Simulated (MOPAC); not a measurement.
Input for MOPAC: PM7 on CH6BFSi (SMILES CB(F)[SiH3]), a point of a torsion scan.

```
PM7 1SCF PRECISE CHARGE=0 THREADS=1
CH6BFSi

C      1.56422064 1     0.20619435 1    -0.14371833 1
B      0.24499054 1    -0.28913806 1     0.57196124 1
F      0.41790870 1    -0.94485900 1     1.71357289 1
Si    -1.59313250 1    -0.02331840 1    -0.11761950 1
H      1.93877292 1    -0.59676459 1    -0.78183461 1
H      2.36320282 1     0.43356722 1     0.56034794 1
H      1.41271181 1     1.06844661 1    -0.78828207 1
H     -2.09903892 1     1.32460774 1     0.18355376 1
H     -2.58427633 1    -0.95902454 1     0.42639989 1
H     -1.66816439 1    -0.15284456 1    -1.58002340 1
```

It printed:

```
*******************************************************************************
 **                                                                           **
 **                              MOPAC v23.2.5                                **
 **                                                                           **
 *******************************************************************************
 ** MOPAC's Digital Object Identifier: https://doi.org/10.5281/zenodo.6511958 **
 **                                                                           **
 ** Please cite the open-source release paper for use of this MOPAC version:  **
 ** J. E. Moussa and J. J. P. Stewart (2026)                                  **
 ** MOPAC: An open-source semiempirical molecular orbital program             **
 ** J. Open Source Softw., 11(119), 8025, https://doi.org/10.21105/joss.08025 **
 *******************************************************************************

                              PM7 CALCULATION RESULTS

 *******************************************************************************
 *  PM7        - The PM7 Hamiltonian to be used
 *
 *
 *
 *                 CHARGE ON SYSTEM = 0
 *
 *
 *
 *  PRECISE    - TIGHTER CRITERIA TO BE USED
 *  1SCF       - DO 1 SCF AND THEN STOP
 *  THREADS=1  - MULTI-THREADING NOT USED
 *  T=         - A TIME OF 172800.0 SECONDS REQUESTED
 *  DUMP=N     - RESTART FILE WRITTEN EVERY 7200.0 SECONDS REQUESTED
 *******************************************************************************
PM7 1SCF PRECISE CHARGE=0 THREADS=1
 CH6BFSi

   ATOM   CHEMICAL          X               Y               Z
  NUMBER   SYMBOL      (ANGSTROMS)     (ANGSTROMS)     (ANGSTROMS)

     1       C          1.56422064  *   0.20619435  *  -0.14371833  *
     2       B          0.24499054  *  -0.28913806  *   0.57196124  *
     3       F          0.41790870  *  -0.94485900  *   1.71357289  *
     4      Si         -1.59313250  *  -0.02331840  *  -0.11761950  *
     5       H          1.93877292  *  -0.59676459  *  -0.78183461  *
     6       H          2.36320282  *   0.43356722  *   0.56034794  *
     7       H          1.41271181  *   1.06844661  *  -0.78828207  *
     8       H         -2.09903892  *   1.32460774  *   0.18355376  *
     9       H         -2.58427633  *  -0.95902454  *   0.42639989  *
    10       H         -1.66816439  *  -0.15284456  *  -1.58002340  *



          CARTESIAN COORDINATES

    NO.       ATOM           X           Y           Z

     1         C          1.5642      0.2062     -0.1437
     2         B          0.2450     -0.2891      0.5720
     3         F          0.4179     -0.9449      1.7136
     4        Si         -1.5931     -0.0233     -0.1176
     5         H          1.9388     -0.5968     -0.7818
     6         H          2.3632      0.4336      0.5603
     7         H          1.4127      1.0684     -0.7883
     8         H         -2.0990      1.3246      0.1836
     9         H         -2.5843     -0.9590      0.4264
    10         H         -1.6682     -0.1528     -1.5800

 General Reference for PM7:
 "Optimization of Parameters for Semiempirical Methods VI: More Modifications to the
 NDDO Approximations and Re-optimization of Parameters", J. J. P. Stewart, J. Mol. Mod., 1:32, 19 (2013)
 https://link.springer.com/article/10.1007/s00894-012-1667-x

           Empirical Formula: C H6 B F Si  =    10 atoms



      MOLECULAR POINT GROUP   :   C1


      RHF CALCULATION, NO. OF DOUBLY OCCUPIED LEVELS = 12


 -------------------------------------------------------------------------------
 PM7 1SCF PRECISE CHARGE=0 THREADS=1
 CH6BFSi



     1SCF WAS SPECIFIED, SO BFGS WAS NOT USED
     SCF FIELD WAS ACHIEVED


                              PM7 CALCULATION
                                                       MOPAC v23.2.5 Linux




          FINAL HEAT OF FORMATION =        -81.22858 KCAL/MOL =    -339.86037 KJ/MOL


          COSMO AREA              =        123.82 SQUARE ANGSTROMS
          COSMO VOLUME            =        113.41 CUBIC ANGSTROMS

          IONIZATION POTENTIAL    =         10.394012 EV
          HOMO LUMO ENERGIES (EV) =        -10.394 -0.638
          NO. OF FILLED LEVELS    =         12
          MOLECULAR WEIGHT        =         75.9523         POINT GROUP:  C1

          MOLECULAR DIMENSIONS (Angstroms)

            Atom       Atom       Distance
            H     9    H     6     5.14148
            F     3    H    10     3.50677
            H     5    H     8     3.12299


          SCF CALCULATIONS        =          1





   ATOM   CHEMICAL          X               Y               Z
  NUMBER   SYMBOL      (ANGSTROMS)     (ANGSTROMS)     (ANGSTROMS)

     1       C          1.56422064  *   0.20619435  *  -0.14371833  *
     2       B          0.24499054  *  -0.28913806  *   0.57196124  *
     3       F          0.41790870  *  -0.94485900  *   1.71357289  *
     4      Si         -1.59313250  *  -0.02331840  *  -0.11761950  *
     5       H          1.93877292  *  -0.59676459  *  -0.78183461  *
     6       H          2.36320282  *   0.43356722  *   0.56034794  *
     7       H          1.41271181  *   1.06844661  *  -0.78828207  *
     8       H         -2.09903892  *   1.32460774  *   0.18355376  *
     9       H         -2.58427633  *  -0.95902454  *   0.42639989  *
    10       H         -1.66816439  *  -0.15284456  *  -1.58002340  *

                             CARTESIAN COORDINATES

   1    C        1.564220640     0.206194350    -0.143718330
   2    B        0.244990540    -0.289138060     0.571961240
   3    F        0.417908700    -0.944859000     1.713572890
   4   Si       -1.593132500    -0.023318400    -0.117619500
   5    H        1.938772920    -0.596764590    -0.781834610
   6    H        2.363202820     0.433567220     0.560347940
   7    H        1.412711810     1.068446610    -0.788282070
   8    H       -2.099038920     1.324607740     0.183553760
   9    H       -2.584276330    -0.959024540     0.426399890
  10    H       -1.668164390    -0.152844560    -1.580023400


           Empirical Formula: C H6 B F Si  =    10 atoms



      MOLECULAR POINT GROUP   :   C1


                  EIGENVALUES
 -40.08081 -24.91283 -18.60041 -16.54468 -15.89455 -15.52374 -14.06919 -13.81059
 -12.74853 -12.39736 -12.23593 -10.39401  -0.63797   0.97093   2.21226   2.52276
   2.77575   4.09972   5.52134   5.71061   6.92525   7.88806  20.58980  20.60134
  21.14639  21.42821  21.47284


              NET ATOMIC CHARGES AND DIPOLE CONTRIBUTIONS

  ATOM NO.   TYPE          CHARGE      No. of ELECS.   s-Pop       p-Pop       d-Pop
    1          C          -0.584542        4.5845     1.05226     3.53228
    2          B           0.342931        2.6571     0.79639     1.86068
    3          F          -0.291022        7.2910     1.94343     5.34759
    4         Si          -0.020608        4.0206     0.91777     3.00579     0.09705
    5          H           0.170749        0.8293     0.82925
    6          H           0.165316        0.8347     0.83468
    7          H           0.159834        0.8402     0.84017
    8          H           0.020742        0.9793     0.97926
    9          H           0.021037        0.9790     0.97896
   10          H           0.015563        0.9844     0.98444
 DIPOLE           X         Y         Z       TOTAL
 POINT-CHG.    -0.459     0.967    -1.896     2.177
 HYBRID         1.100    -0.346     0.626     1.312
 SUM            0.642     0.621    -1.270     1.552


          ATOMIC ORBITAL ELECTRON POPULATIONS

     Atom    s        px        py        pz      x^2-y^2     xz        z^2       yz        xy
    1  C   1.05226   1.17318   1.17256   1.18654
    2  B   0.79639   1.01299   0.30887   0.53881
    3  F   1.94343   1.96692   1.78446   1.59621
    4 Si   0.91777   0.98379   1.01602   1.00598   0.02053   0.01243   0.03347   0.00764   0.02297
    5  H   0.82925
    6  H   0.83468
    7  H   0.84017
    8  H   0.97926
    9  H   0.97896
   10  H   0.98444

 **********************
 *                    *
 * JOB ENDED NORMALLY *
 *                    *
 **********************




 == MOPAC DONE ==
```

The run finished.

Cost: around 0.06 core-seconds (rough).
